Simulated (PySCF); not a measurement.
Gas-phase reaction: 3 SnCl2 + SnF4 ⇌ 2 SnCl3 + 2 SnF2

Method: PySCF energies plus ideal-gas RRHO corrections (1 bar). † marks an energy on the PBE0/def2-TZVP geometry and frequencies. MP2 freezes the core. Open shells (unrestricted): SnCl3 (multiplicity 2); the rest are closed-shell singlets. B3LYP is the form with VWN-RPA correlation. Sn: scalar-relativistic def2 core potential, no spin-orbit coupling. SnCl3: computed as isolated molecules; such fragments, hydroxides, amides, oligomers or adducts are transient or little studied in the gas. MP2 isn't extrapolated to the basis-set limit; its ΔH°(298 K) is 111.2 kJ in def2-SVP and 135.3 kJ in def2-TZVPP. The harmonic model lacks anharmonicity and excited electronic states, which grow with temperature; levels with a mode under 35 cm⁻¹ are left out. Soft modes under 120 cm⁻¹ make the harmonic entropy rough for SnCl2, SnCl3.

ΔH° and ΔS° at 298 K: B3LYP/def2-TZVP† 102 kJ, 24 J/K; BLYP/def2-TZVP† 91 kJ, 24 J/K; M06-2X/def2-TZVP† 89 kJ, 24 J/K; MP2/def2-SVP† 111 kJ, 24 J/K; PBE/def2-TZVP† 92 kJ, 24 J/K.

### Question
With the heat capacities included, give log10 K (1 bar) at 1000, 1200, 1600, 1800, 2000 K from B3LYP/def2-TZVP†, BLYP/def2-TZVP†, M06-2X/def2-TZVP†, MP2/def2-SVP†, PBE/def2-TZVP†.

### Answer
```csv
T (K),B3LYP/def2-TZVP†,BLYP/def2-TZVP†,M06-2X/def2-TZVP†,MP2/def2-SVP†,PBE/def2-TZVP†
1000,-4.0,-3.4,-3.3,-4.5,-3.5
1200,-3.1,-2.6,-2.5,-3.5,-2.7
1600,-2.0,-1.6,-1.6,-2.3,-1.7
1800,-1.6,-1.3,-1.2,-1.9,-1.3
2000,-1.3,-1.0,-1.0,-1.5,-1.0
```
